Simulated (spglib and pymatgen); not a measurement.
EuGePd: a form to analyse

This cell was written in a non-standard basis with a shifted origin.

```xyz
12
Lattice="2.6275 -5.3905 1.4943 -1.0244 1.1212 5.8461 -2.1572 -11.7739 1.8801" Properties=species:S:1:pos:R:3 pbc="T T T"
Eu     0.0904   -10.4565     7.3751
Eu     0.2651    -6.1479     3.4590
Eu    -1.8969    -9.5917     2.3372
Eu     0.0856    -2.1265     4.3731
Ge    -0.3052   -11.9313     4.4622
Ge    -0.3119    -3.5991     1.4716
Ge    -1.5013    -8.1170     5.2500
Ge     0.6626    -4.6753     6.3605
Pd     0.4413    -1.2802     0.9290
Pd    -2.1791   -10.5185     5.3620
Pd     0.3726    -9.5298     4.3503
Pd    -0.0906    -6.9942     6.9031
```

Problem. What is the symmetry of this crystal? Give space group, standard cell and sites.

Solution. Monoclinic, point group 2/m, Pearson symbol mP12; the primitive cell holds 12 atoms. Sites, in one of the equivalent choices of origin:

Space group P2₁/c (No. 14); a = 6.180 Å, b = 6.040 Å, c = 7.987 Å, α = 90.00°, β = 117.01°, γ = 90.00°

| atom | site | symmetry | x | y | z |
|---|---|---|---|---|---|
| Eu | 4e | 1 | 0.2010 | 0.3625 | 0.3789 |
| Ge | 4e | 1 | 0.2347 | 0.6385 | 0.0504 |
| Pd | 4e | 1 | 0.6073 | 0.3983 | 0.1859 |

Coordinates from mp-20615 of the Materials Project (computed, not measured). (spglib and pymatgen; tolerance 0.01 Å.)
